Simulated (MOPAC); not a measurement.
Input for MOPAC: PM3 on C3H5NO (SMILES N#CCCO).

```
PM3 1SCF PRECISE CHARGE=0 THREADS=1
C3H5NO

N      2.15971239 1     1.31432198 1     0.46262860 1
C      1.47669326 1     0.42671295 1     0.20096312 1
C      0.54194346 1    -0.64475796 1    -0.12036663 1
C     -0.90898897 1    -0.20441657 1     0.13701363 1
O     -1.29292212 1     0.88515114 1    -0.67366649 1
H      0.78206190 1    -1.52338137 1     0.48361987 1
H      0.66234532 1    -0.91388601 1    -1.17164365 1
H     -1.04105353 1     0.01755732 1     1.20124360 1
H     -1.57178152 1    -1.02928908 1    -0.12331258 1
H     -0.80801019 1     1.67198756 1    -0.39647947 1
```

Program output:

```
*******************************************************************************
 **                                                                           **
 **                              MOPAC v23.2.5                                **
 **                                                                           **
 *******************************************************************************
 ** MOPAC's Digital Object Identifier: https://doi.org/10.5281/zenodo.6511958 **
 **                                                                           **
 ** Please cite the open-source release paper for use of this MOPAC version:  **
 ** J. E. Moussa and J. J. P. Stewart (2026)                                  **
 ** MOPAC: An open-source semiempirical molecular orbital program             **
 ** J. Open Source Softw., 11(119), 8025, https://doi.org/10.21105/joss.08025 **
 *******************************************************************************

                              PM3 CALCULATION RESULTS

 *******************************************************************************
 *  PM3        - The PM3 Hamiltonian to be used
 *
 *
 *
 *                 CHARGE ON SYSTEM = 0
 *
 *
 *
 *  PRECISE    - TIGHTER CRITERIA TO BE USED
 *  1SCF       - DO 1 SCF AND THEN STOP
 *  THREADS=1  - MULTI-THREADING NOT USED
 *  T=         - A TIME OF 172800.0 SECONDS REQUESTED
 *  DUMP=N     - RESTART FILE WRITTEN EVERY 7200.0 SECONDS REQUESTED
 *******************************************************************************
PM3 1SCF PRECISE CHARGE=0 THREADS=1
 C3H5NO

   ATOM   CHEMICAL          X               Y               Z
  NUMBER   SYMBOL      (ANGSTROMS)     (ANGSTROMS)     (ANGSTROMS)

     1       N          2.15971239  *   1.31432198  *   0.46262860  *
     2       C          1.47669326  *   0.42671295  *   0.20096312  *
     3       C          0.54194346  *  -0.64475796  *  -0.12036663  *
     4       C         -0.90898897  *  -0.20441657  *   0.13701363  *
     5       O         -1.29292212  *   0.88515114  *  -0.67366649  *
     6       H          0.78206190  *  -1.52338137  *   0.48361987  *
     7       H          0.66234532  *  -0.91388601  *  -1.17164365  *
     8       H         -1.04105353  *   0.01755732  *   1.20124360  *
     9       H         -1.57178152  *  -1.02928908  *  -0.12331258  *
    10       H         -0.80801019  *   1.67198756  *  -0.39647947  *



          CARTESIAN COORDINATES

    NO.       ATOM           X           Y           Z

     1         N          2.1597      1.3143      0.4626
     2         C          1.4767      0.4267      0.2010
     3         C          0.5419     -0.6448     -0.1204
     4         C         -0.9090     -0.2044      0.1370
     5         O         -1.2929      0.8852     -0.6737
     6         H          0.7821     -1.5234      0.4836
     7         H          0.6623     -0.9139     -1.1716
     8         H         -1.0411      0.0176      1.2012
     9         H         -1.5718     -1.0293     -0.1233
    10         H         -0.8080      1.6720     -0.3965

  H: (PM3): J. J. P. STEWART, J. COMP. CHEM. 10, 209 (1989).
  C: (PM3): J. J. P. STEWART, J. COMP. CHEM. 10, 209 (1989).
  N: (PM3): J. J. P. STEWART, J. COMP. CHEM. 10, 209 (1989).
  O: (PM3): J. J. P. STEWART, J. COMP. CHEM. 10, 209 (1989).

           Empirical Formula: C3 H5 N O  =    10 atoms



      MOLECULAR POINT GROUP   :   C1


      RHF CALCULATION, NO. OF DOUBLY OCCUPIED LEVELS = 14


 -------------------------------------------------------------------------------
 PM3 1SCF PRECISE CHARGE=0 THREADS=1
 C3H5NO



     1SCF WAS SPECIFIED, SO BFGS WAS NOT USED
     SCF FIELD WAS ACHIEVED


                              PM3 CALCULATION
                                                       MOPAC v23.2.5 Linux




          FINAL HEAT OF FORMATION =        -19.90827 KCAL/MOL =     -83.29619 KJ/MOL


          COSMO AREA              =        110.48 SQUARE ANGSTROMS
          COSMO VOLUME            =         95.27 CUBIC ANGSTROMS

          IONIZATION POTENTIAL    =         11.696472 EV
          HOMO LUMO ENERGIES (EV) =        -11.696  1.200
          NO. OF FILLED LEVELS    =         14
          MOLECULAR WEIGHT        =         71.0786         POINT GROUP:  C1

          MOLECULAR DIMENSIONS (Angstroms)

            Atom       Atom       Distance
            H     9    N     1     4.44521
            H    10    H     6     3.66859
            H     8    H     7     2.82257


          SCF CALCULATIONS        =          1





   ATOM   CHEMICAL          X               Y               Z
  NUMBER   SYMBOL      (ANGSTROMS)     (ANGSTROMS)     (ANGSTROMS)

     1       N          2.15971239  *   1.31432198  *   0.46262860  *
     2       C          1.47669326  *   0.42671295  *   0.20096312  *
     3       C          0.54194346  *  -0.64475796  *  -0.12036663  *
     4       C         -0.90898897  *  -0.20441657  *   0.13701363  *
     5       O         -1.29292212  *   0.88515114  *  -0.67366649  *
     6       H          0.78206190  *  -1.52338137  *   0.48361987  *
     7       H          0.66234532  *  -0.91388601  *  -1.17164365  *
     8       H         -1.04105353  *   0.01755732  *   1.20124360  *
     9       H         -1.57178152  *  -1.02928908  *  -0.12331258  *
    10       H         -0.80801019  *   1.67198756  *  -0.39647947  *

                             CARTESIAN COORDINATES

   1    N        2.159712390     1.314321980     0.462628600
   2    C        1.476693260     0.426712950     0.200963120
   3    C        0.541943460    -0.644757960    -0.120366630
   4    C       -0.908988970    -0.204416570     0.137013630
   5    O       -1.292922120     0.885151140    -0.673666490
   6    H        0.782061900    -1.523381370     0.483619870
   7    H        0.662345320    -0.913886010    -1.171643650
   8    H       -1.041053530     0.017557320     1.201243600
   9    H       -1.571781520    -1.029289080    -0.123312580
  10    H       -0.808010190     1.671987560    -0.396479470


           Empirical Formula: C3 H5 N O  =    10 atoms



      MOLECULAR POINT GROUP   :   C1


                  EIGENVALUES
 -39.38073 -33.59144 -29.28440 -23.77312 -18.48936 -17.92189 -16.72727 -15.30192
 -14.97926 -13.27904 -12.83427 -12.60376 -12.39275 -11.69647   1.19999   1.30833
   1.83603   2.70184   3.09735   3.32830   3.62869   3.83587   4.02187   5.18760
   6.48321


              NET ATOMIC CHARGES AND DIPOLE CONTRIBUTIONS

  ATOM NO.   TYPE          CHARGE      No. of ELECS.   s-Pop       p-Pop
    1          N          -0.062438        5.0624     1.74234     3.32010
    2          C          -0.162774        4.1628     1.28241     2.88036
    3          C           0.007739        3.9923     1.13014     2.86212
    4          C           0.073598        3.9264     1.14883     2.77757
    5          O          -0.306031        6.3060     1.81302     4.49301
    6          H           0.076543        0.9235     0.92346
    7          H           0.080885        0.9191     0.91911
    8          H           0.034512        0.9655     0.96549
    9          H           0.063033        0.9370     0.93697
   10          H           0.194932        0.8051     0.80507
 DIPOLE           X         Y         Z       TOTAL
 POINT-CHG.    -1.063    -1.783     0.252     2.091
 HYBRID         0.032    -0.475     0.146     0.498
 SUM           -1.031    -2.258     0.398     2.514


          ATOMIC ORBITAL ELECTRON POPULATIONS

     Atom    s        px        py        pz
    1  N   1.74234   1.11052   1.13485   1.07474
    2  C   1.28241   0.96363   0.96366   0.95307
    3  C   1.13014   0.91974   0.91776   1.02462
    4  C   1.14883   0.91588   0.91585   0.94584
    5  O   1.81302   1.68898   1.20208   1.60195
    6  H   0.92346
    7  H   0.91911
    8  H   0.96549
    9  H   0.93697
   10  H   0.80507

 **********************
 *                    *
 * JOB ENDED NORMALLY *
 *                    *
 **********************




 == MOPAC DONE ==
```

The run finished.

Cost: roughly 0.03 core-seconds.
